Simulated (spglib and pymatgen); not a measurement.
Simulated powder pattern, Cu Kα, λ = 1.54184 Å (kinematic, ideal powder, no thermal factors, no anomalous dispersion; the 14 strongest lines at most, above 1 %, up to 2θ = 90°):

| 2θ (°) | I/Imax (%) |
|---|---|
| 31.82 | 27 |
| 31.87 | 30 |
| 32.59 | 29 |
| 34.90 | 24 |
| 34.95 | 27 |
| 39.56 | 42 |
| 39.60 | 23 |
| 41.39 | 73 |
| 41.52 | 100 |
| 44.05 | 41 |
| 45.41 | 19 |
| 49.95 | 22 |
| 58.31 | 27 |
| 61.81 | 26 |

Problem. Pick the candidate that matches the pattern.
A) Pr2MgNi9, R3m, hexagonal axes (No. 160), a = b = 4.9925 Å, c = 24.1615 Å, α = β = 90.00°, γ = 120.00°
B) Pr(Ni2B)6, Cmc2₁ (No. 36), a = 9.5072 Å, b = 7.3359 Å, c = 10.9893 Å, α = β = γ = 90.00°
C) PrYNi4, F-43m (No. 216), a = b = c = 7.2960 Å, α = β = γ = 90.00°
D) Pr3(GaNi2)2, C2/m (No. 12), a = 9.9539 Å, b = 4.1010 Å, c = 8.0840 Å, α = γ = 90.00°, β = 98.94°

Solution. B, Pr(Ni2B)6, Cmc2₁ (No. 36), a = 9.5072 Å, b = 7.3359 Å, c = 10.9893 Å, α = β = γ = 90.00°

Other candidates: Pr2MgNi9, DFT-relaxed, Materials Project mp-1219964; PrYNi4, DFT-relaxed, Materials Project mp-1219745; Pr3(GaNi2)2, DFT-relaxed, Materials Project mp-1205884.

Structure: Materials Project mp-1201639, relaxed with DFT. Analysis: spglib and pymatgen, 0.01 Å.
